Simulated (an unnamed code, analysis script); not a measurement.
## From E(q) to J by hand: a free-standing triangular Fe monolayer, spacing 3.024 Å

Spin spirals of a free-standing triangular Fe monolayer, spacing 3.024 Å were computed at several wavevectors. Derive the leading couplings by hand from a few of them, and predict one that is withheld.

Main program and level: unnamed code; LDA, PAW set soft_1.

## 1. Starting point

The cell holds 1 atom: 1 Fe. Cell: a = 3.024 Å, b = 3.024 Å, c = 14.000 Å, α = 90.0°, β = 90.0°, γ = 120.0°. An idealised lattice of chosen spacing, in vacuum. Vacuum lies along c.

## 2. One of the runs

File input.yaml:

```yaml
crystal:
  lattice:
    - [3.024, 0.0, 0.0]
    - [-1.512, 2.618861, 0.0]
    - [0.0, 0.0, 14.0]
  atoms:
    - { symbol: Fe, position: [0.0, 0.0, 0.5], spin: 3.24, spin_axis: [1.0, 0.0, 0.0] }
kpoints:
  mp_grid: { grid: [24, 24, 1] }
hamiltonian:
  xc: lda
  pseudopotentials: { kind: paw, paw: { folder: soft_1 }, xc_functional: pbe }
scf:
  occupations: { method: fermi_dirac, width: 0.05 }
  max_iter: 120
  convergence: { dr2_threshold: 1.0e-08 }
  lower_state_search: "off"
basis:
  ecutwfc: 420.0
magnetization:
  noncollinear: true
  spin_spiral: { q: [0.5, 0.0, 0.0] }
checkpoint:
  read: start
```

Command:

```console
$ dft run input.yaml --threads 1 --pin off --max-ram 2048MiB --backend cpu --events-out ev --progress --plain --runs-dir out
```

Numbers of over 12 decimals in the logs are rounded to 6 here.

The log of the run:

```text
Warning: checkpoint.read: spin treatment differs: saved collinear, current noncollinear; the saved charge density seeds this run and the saved magnetisation is carried along the axis that this deck's starting moments share; the saved density holds an absolute magnetisation of 3.3e0 μB; saved orbitals and DFT+U occupations are not carried; the saved PAW projector densities are carried along that axis
[...]
E_nonlocal   = 301.264898
  E_hartree    = 3760.433318
  E_xc         = -103.370388
  E_vxc        = -133.335097  (∫ρ·V_xc dr)
  E_paw        = -1325.283254  (= ΣΔE_a)
  E_vpaw       = -331.477354  (= ΣTr[D̂ρ^β])
  E_aug_tail   = -0.000919  (compensation charges beyond the density's cutoff)
  E_ewald      = 844.001048
  E_core_change = 0.401536  (= ΣΔE_core)
  E_smearing   = -0.037659  (= −TS)
  E_closure    = -0.000000  (closes the sum)
  Σ components = -4416.334387   (vs F -4416.334387, Δ=0.00e0)
[key lines of the parts left out:]
SCF converged after 11 iterations
Magnetization: |M| = 3.0497 μB,  M = (+3.0497, -0.0000, +0.0000) μB
Free energy (F): -4416.334387 eV
Fermi energy:    -1.786374 eV
```

Wall time 84 s (1 thread of Arm Neoverse V2, shared host); peak memory 1 GiB.

## 3. The energies

All runs are this input with another q; energies count from q = 0, for the one Fe atom of the cell, with the moments at 90° to the axis. The moment in the atom's sphere stays within 2 % of 3.24 μB.

| q (reciprocal lattice) | E(q) − E(0) (meV) |
| --- | --- |
| (0.167, 0, 0) | 14.96 |
| (0.333, 0, 0) | 88.57 |
| (0.5, 0, 0) | 149.41 |
| (0.417, 0.167, 0) | ? |
| (0.333, 0.333, 0) | 185.63 |
| (0.25, 0.25, 0) | 146.28 |
| (0.083, 0.083, 0) | 12.90 |

Wanted: the energy at q = (0.417, 0.167, 0).

## 4. The model

With E = −Σ J_ij e_i·e_j over ordered pairs of unit vectors, a spiral of cone angle θ has e_i·e_j = cos²θ + sin²θ cos(2π q·n) for atoms a lattice vector n apart. So E(q) − E(0) = sin²θ Σ_shells J_s c_s(q), with c_s(q) = Σ_n [1 − cos(2π q·n)] over the vectors of shell s; here sin²θ = 1.

The nearest 3 shells of Fe: 6 atoms at 3.02 Å, 6 atoms at 5.24 Å and 6 atoms at 6.05 Å.

| q | c_1 | c_2 | c_3 |
| --- | --- | --- | --- |
| (0.167, 0, 0) | 2 | 5 | 6 |
| (0.333, 0, 0) | 6 | 9 | 6 |
| (0.5, 0, 0) | 8 | 8 | 0 |
| (0.417, 0.167, 0) | 8.464 | 4 | 5 |
| (0.333, 0.333, 0) | 9 | 0 | 9 |
| (0.25, 0.25, 0) | 8 | 4 | 8 |
| (0.083, 0.083, 0) | 1.536 | 4 | 5 |

## 5. Solving for the couplings

3 wavevectors fix 3 couplings:

- 2 J_1 + 5 J_2 + 6 J_3 = 14.96 meV, at q = (0.167, 0, 0)
- 6 J_1 + 9 J_2 + 6 J_3 = 88.57 meV, at q = (0.333, 0, 0)
- 9 J_1 + 0 J_2 + 9 J_3 = 185.63 meV, at q = (0.333, 0.333, 0)

The solution is J_1 = 22.3 meV, J_2 = -3.91 meV and J_3 = -1.69 meV. The other points test it:

| q | from the model (meV) | computed (meV) |
| --- | --- | --- |
| (0.5, 0, 0) | 147.22 | 149.41 |
| (0.25, 0.25, 0) | 149.37 | 146.28 |
| (0.083, 0.083, 0) | 10.20 | 12.90 |

At the withheld point, 8.464 × (22.3) + 4 × (-3.91) + 5 × (-1.69) = 165 meV.

## 6. An ordering temperature

In mean field, classical unit spins order at k_BT = (2/3) J(q*), where J(q) = J(0) − Σ J_s c_s(q) and q* makes it largest. Here J(0) = 6 × (22.3) + 6 × (-3.91) + 6 × (-1.69) = 100 meV. No wavevector on a grid of twelfths raises it, so q* = 0. T = 2 × 100.3 / (3 × 0.08617) = 776 K.

## 7. Outcome

```yaml
predicted_at_the_withheld_point: 165 meV
computed_there: 166 meV
j_1: 22.3 meV
j_2: -3.91 meV
j_3: -1.69 meV
mean_field_temperature_by_hand: 776 K
```

What this shows: The model predicts 165 meV at the withheld point, and the run gave 166 meV, a miss of 0.42 % of the energy range. The points that fix the couplings were chosen among well-conditioned sets, weighing the miss at the visible test points against simple coefficients; there 3 shells miss by up to 3.1 meV, 1.7 % of the range. A least-squares fit of 4 shells to the points with a result, r.m.s. miss 0.83 meV, gives J_1 = 22.1, J_2 = -3.97 and J_3 = -2.08 meV and 773 K. In a sheet or chain isotropic couplings give no order above 0 K, so this temperature is only a scale. No spin–orbit coupling is included. Energies are free energies at a smearing of 0.05 eV, and with partly filled levels differences shift, at times strongly, as the smearing goes to zero. The cell was taken as built, with atoms unrelaxed. In doubt: the program's search for lower states was switched off, so a lower magnetic state than those reached may exist.

[Logs and program files are shortened in this print: banners, set-up blocks, solver, clock and traceback lines can be left out without a mark of their own.]

[Logs are printed without paths, hosts, clocks, repeated set-up lines and the standing remarks that a program may print on its own settings, such as how far it seeks lower states.]

[Hosts, paths, dates, database ids (printed as entryN), source tags and the programs' standing remarks are cut or masked in the printed files.]
